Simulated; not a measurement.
## Worked example: self-consistent single point of TiP (P6_3mc, 4 atoms in the cell) in the unnamed code

Computed with PBE (plane waves, PAW; the unnamed code).

Input:

Input for a build of the unnamed code from before 0.2:
```yaml
# TiP
crystal:
  lattice:
    - [3.98896000, 0.00000000, 0.00000000]
    - [-1.99448000, 3.45454000, 0.00000000]
    - [0.00000000, 0.00000000, 6.53299500]
  atoms:
    - { symbol: Ti, position_ang: [1.99448199, 1.15151218, 0.00000000] }
    - { symbol: Ti, position_ang: [-0.00000199, 2.30302782, 3.26649750] }
    - { symbol: P, position_ang: [1.99448199, 1.15151218, 4.08442847] }
    - { symbol: P, position_ang: [-0.00000199, 2.30302782, 0.81793097] }
kpoints:
  mp_grid:
    grid: [10, 10, 5]
hamiltonian:
  xc: pbe
  pseudopotentials:
    kind: paw
scf:
  occupations:
    method: gaussian
    width: 0.272
output:
  forces: true
  eigenvalues: true
  stress: true
```

The program printed (abridged):

```
WARN the atoms were moved onto the symmetric positions of the space group found under crystal.symmetry.tolerance 1.0e-5 (fractional …
WARN basis.ecutwfc = 420 eV, the default
WARN dft: RAYON_NUM_THREADS=1 ignored (pool sized by the plan → 1); use --threads N
scf.n_bands auto-derived: 23, from the close of a first SCF at 21 (N_el = 34.0; filled up to band 17; 21 by the electrons, moments and atoms)
Pseudopotentials: kind: paw
Pseudopotential: Ti, paw, valence charge 12
Pseudopotential: P, paw, valence charge 5
Crystal: 4 atoms, lattice volume = 90.025 Å³
Basis set: ecut = 420 eV, 1761 PW (Γ), exchange–correlation on 54×54×90 points (8 copies of the dense FFT grid, shifted against one another)
Bands: 21, of which v1, the nominal top of the filled ones, is band 17 counted from 1 (16 counted from 0)
Symmetry: 12 space group operations
Space group: P63mc (ITA 186), of the structure as read, at distance tolerance 4.5e-5 Å
k-points: 42 of 500 (time reversal used)
Initial density: superposition of atomic densities (neutral atoms: chi_scale 0, normalization atom), corrected by the library's trained network
Initial wavefunctions: pseudopotential atomic-orbital guess
Eigensolver: davidson
Functional: x = pbe(κ = 0.804, μ = 0.2195149727645171), c = pbe(β = 0.06672455060314922)
SCF iter   1: F=—  HF=-6512.681051 eV  |F-HF|=—  |Δ(HF+E_count)|=         —  Δρ=2.63e-3  dr2=4.57e-3  ethr=1.77e-3  ⟨swp⟩=5.4  Hψ=4176  notcnv=0
all-band conjugate gradients solve this SCF's bands
preconditioner: auto → Kerker (q_TF=auto, 2.320 Å⁻¹)
SCF iter   2: F=—  HF=-6512.680472 eV  |F-HF|=—  |Δ(HF+E_count)|=   5.79e-4  Δρ=1.27e-3  dr2=9.19e-4  ethr=1.34e-5  ⟨swp⟩=2.6  Hψ=1609  notcnv=0
SCF iter   3: F=—  HF=-6512.680951 eV  |F-HF|=—  |Δ(HF+E_count)|=   4.79e-4  Δρ=5.00e-4  dr2=2.13e-4  ethr=2.70e-6  ⟨swp⟩=2.4  Hψ=1275  notcnv=0
SCF iter   4: F=—  HF=-6512.681038 eV  |F-HF|=—  |Δ(HF+E_count)|=   8.70e-5  Δρ=1.14e-4  dr2=1.56e-5  ethr=6.28e-7  ⟨swp⟩=2.0  Hψ=1226  notcnv=0
SCF iter   5: F=—  HF=-6512.681078 eV  |F-HF|=—  |Δ(HF+E_count)|=   3.99e-5  Δρ=3.52e-5  dr2=1.28e-6  ethr=4.58e-8  ⟨swp⟩=2.0  Hψ=1284  notcnv=0
SCF iter   6: F=—  HF=-6512.681079 eV  |F-HF|=—  |Δ(HF+E_count)|=   1.29e-6  Δρ=1.08e-5  dr2=1.25e-7  ethr=3.76e-9  ⟨swp⟩=2.2  Hψ=1362  notcnv=0
SCF iter   7: F=-6512.681080 eV  HF=-6512.681080 eV  |F-HF|=9.59e-9  |Δ(HF+E_count)|=   1.92e-7  Δρ=2.63e-6  dr2=8.63e-9  ethr=2.94e-10  ⟨swp⟩=7.0  Hψ=3841  notcnv=0
SCF 1, on 21 bands, converged in 7 iterations: F = -6512.681080 eV; the run's SCF on all bands comes behind
The result of the SCF on 21 bands, without a stress, told ahead of the SCF on all bands, whose result is the run's:
SCF converged after 7 iterations
Free energy (F): -6512.681080 eV
Harris-Foulkes:  -6512.681080 eV  (|F-HF|=9.59e-9)
Internal energy: -6512.476202 eV  (E = F + TS)
E sigma→0 (E₀):  -6512.578641 eV
Entropy (-TS):   -0.204877 eV (-51.219 meV/atom)
Fermi energy:    7.594628 eV
--- Per-component energies (eV) ---
  E_band       = -452.373199
  E_kinetic    = 681.281848
  E_local      = -2521.025272  (includes V_loc(G=0)·N_el)
  E_nonlocal   = 85.756310
  E_hartree    = 1010.540073
  E_xc         = -316.031813
  E_vxc        = -362.694517  (∫ρ·V_xc dr)
  E_paw        = -3234.074101  (= ΣΔE_a)
  E_vpaw       = -356.770070  (= ΣTr[D̂ρ^β])
  E_aug_tail   = 0.000258  (compensation charges beyond the density's cutoff)
  E_ewald      = -2218.923505
  E_smearing   = -0.204877  (= −TS)
  E_closure    = -0.000000  (closes the sum)
  Σ components = -6512.681080   (vs F -6512.681080, Δ=0.00e0)
--- Forces (eV/Å), atoms counted from 1 ---
  atom   1  Ti     0.00000000     0.00000000     0.06998611
  atom   2  Ti     0.00000000     0.00000000     0.06998611
  atom   3  P     -0.00000000     0.00000000    -0.07000649
  atom   4  P     -0.00000000     0.00000000    -0.07000649
  max |Σ_I F_I| component: 4.08e-5 eV/Å
--- Band table (eV; the first three rows and the last of 42) ---
  k-point 0: bands = ["-49.9063", "-49.9045", "-26.1923", "-26.1659", "-26.1659", "-26.1616", "-26.1612", "-26.1612", "-3.4252", "-2.3989", "3.3636", "4.9745", "4.9874", "4.9874", "5.1830", "5.1830", "7.6809", "7.6809", "8.3502", "8.3502", "8.4040"]
  k-point 1: bands = ["-49.9061", "-49.9047", "-26.1894", "-26.1655", "-26.1655", "-26.1645", "-26.1617", "-26.1617", "-3.3397", "-2.5125", "3.4863", "4.7727", "4.9960", "4.9960", "5.1533", "5.1533", "7.7646", "7.7646", "8.3205", "8.3205", "8.6928"]
  k-point 2: bands = ["-49.9057", "-49.9051", "-26.1817", "-26.1722", "-26.1643", "-26.1643", "-26.1629", "-26.1629", "-3.1055", "-2.7914", "3.8288", "4.3106", "5.0281", "5.0281", "5.0877", "5.0877", "7.9722", "7.9722", "8.1931", "8.1931", "9.4399"]
   [... lines left out ...]
Crystal: 4 atoms, lattice volume = 90.025 Å³
preconditioner: auto → Kerker (q_TF=auto, 2.320 Å⁻¹)
Free energy (F): -6512.681080 eV
Fermi energy:    7.594661 eV
   [... lines left out ...]
--- Stress (GPa, compression-positive) ---
       -2.697074       0.000000       0.000000
       -0.000000      -2.697074       0.000000
        0.000000       0.000000      -4.315418
  P = ⅓ Tr σ = -3.2365 GPa (-32.365 kbar)
  The stress holds the Pulay correction. Without it, at fixed plane waves, as pw.x and ABINIT print it: P = -3.2495 GPa
--- Band table (eV; the first three rows and the last of 42) ---
  k-point 0: bands = ["-49.9062", "-49.9045", "-26.1922", "-26.1659", "-26.1659", "-26.1615", "-26.1612", "-26.1612", "-3.4252", "-2.3988", "3.3636", "4.9746", "4.9875", "4.9875", "5.1830", "5.1830", "7.6809", "7.6809", "8.3503", "8.3503", "8.4040", [...]
  k-point 1: bands = ["-49.9060", "-49.9046", "-26.1893", "-26.1654", "-26.1654", "-26.1645", "-26.1616", "-26.1616", "-3.3397", "-2.5125", "3.4863", "4.7728", "4.9960", "4.9960", "5.1533", "5.1533", "7.7647", "7.7647", "8.3205", "8.3205", "8.6928", [...]
  k-point 2: bands = ["-49.9056", "-49.9051", "-26.1817", "-26.1722", "-26.1643", "-26.1643", "-26.1628", "-26.1628", "-3.1055", "-2.7914", "3.8288", "4.3107", "5.0281", "5.0281", "5.0877", "5.0877", "7.9722", "7.9722", "8.1931", "8.1931", "9.4399", [...]
  k-point 41: bands = ["-49.9041", "-49.9040", "-26.1887", "-26.1882", "-26.1781", "-26.1758", "-26.1690", "-26.1681", "-2.1707", "-2.1259", "3.8055", "3.8078", "4.3804", "4.4276", "5.6074", "5.6438", "7.4638", "7.5558", "8.2038", "8.2351", [...]
```

The run converged in 13 iterations.

The starting cell was generated: these elements placed on a structure prototype, without a prior relaxation; it need not be a known phase or ordering of this composition. Spin polarisation is off, so a magnetic state, if there is one, cannot be reached. With a pressure of about -3 GPa the cell is away from its equilibrium volume at this level. The unnamed code's pressure includes its estimate of the finite-basis (Pulay) stress.
